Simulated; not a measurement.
Species: CH$_{5}$B$_{3}$, SMILES `BB1BC1` (charge 0, multiplicity 1), formula CH₅B₃.

Problem. How many basis functions does frozen-core CCSD(T)/cc-pVTZ // CAM-B3LYP-D3(BJ)/def2-TZVP run with an electronic-structure code use, how many core orbitals are frozen, and how many electrons are correlated?

Solution. 190 basis functions and 4 frozen orbitals, which leaves 18 correlated electrons. Core time is of the order of minutes.
